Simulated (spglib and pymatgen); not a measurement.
Space group P-62c (No. 190); a = b = 7.482 Å, c = 7.242 Å, α = β = 90.00°, γ = 120.00°

```
atom  site  symmetry       x       y       z
----  ----  --------  ------  ------  ------
Sc      6h       m..  0.4007  0.0145  0.2500
Sn      6g       .2.  0.2745  0.2745  0.0000
Pd      4f       3..  0.3333  0.6667  0.0319
Pd      2b      -6..  0.0000  0.0000  0.2500
```

Task: List the spots of the zero-order Laue zone for the beam along [1 -1 0].

Result: one of each Friedel pair, out to 0.85 1/Å (kinematic intensities, thin crystal, no double diffraction; above 0.5 % of the strongest):

```csv
hkl,g (1/Å),d (Å),I (%)
110,0.267,3.741,4.6
002,0.276,3.621,17
112,0.384,2.602,51
1 1 -2,0.384,2.602,51
220,0.535,1.871,5.1
004,0.552,1.810,100
222,0.602,1.662,6.9
2 2 -2,0.602,1.662,6.9
114,0.614,1.630,1.9
1 1 -4,0.614,1.630,1.9
224,0.769,1.301,1.1
2 2 -4,0.769,1.301,1.1
330,0.802,1.247,12
006,0.829,1.207,1.1
332,0.848,1.179,1.1
3 3 -2,0.848,1.179,1.1
```

Structure: Materials Project mp-17092, relaxed with DFT. Worked out with spglib and pymatgen to 0.01 Å.
